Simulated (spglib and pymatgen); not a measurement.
# Pr₂Ni₅B₄ in C2/m

```cif
data_B8Ni10Pr4
_chemical_formula_sum 'Pr4 Ni10 B8'
_space_group_name_H-M_alt 'C2/m'
_space_group_IT_number 12
_space_group_name_Hall '-C 2y'
_cell_length_a 9.76194
_cell_length_b 5.09584
_cell_length_c 6.77323
_cell_angle_alpha 90.000
_cell_angle_beta 125.601
_cell_angle_gamma 90.000
loop_
_atom_site_label
_atom_site_type_symbol
_atom_site_symmetry_multiplicity
_atom_site_Wyckoff_symbol
_atom_site_fract_x
_atom_site_fract_y
_atom_site_fract_z
_atom_site_occupancy
Pr1 Pr 4 i 0.27476 0.00000 0.35181 1
Ni1 Ni 8 j 0.42404 0.24694 0.12721 1
Ni2 Ni 2 c 0.50000 0.50000 0.50000 1
B1 B 4 i 0.27922 0.50000 0.15932 1
B2 B 4 i 0.09857 0.50000 0.13813 1
```

Problem. Decompose the zone-centre vibrations into irreducible representations and say which are IR or Raman active.

Solution. Point group 2/m, 11 atoms in the primitive cell, 33 modes. Γ = 9Ag + 6Bg + 7Au + 11Bu. Acoustic: Au + 2Bu. IR active: 6Au + 9Bu. Raman active: 9Ag + 6Bg. Silent: none. (Labels as in phonopy's character tables, standard setting.)

The structure is the DFT-relaxed one (GGA, GGA+U or r2SCAN) of Materials Project entry mp-1102902. (spglib and pymatgen; tolerance 0.01 Å.)
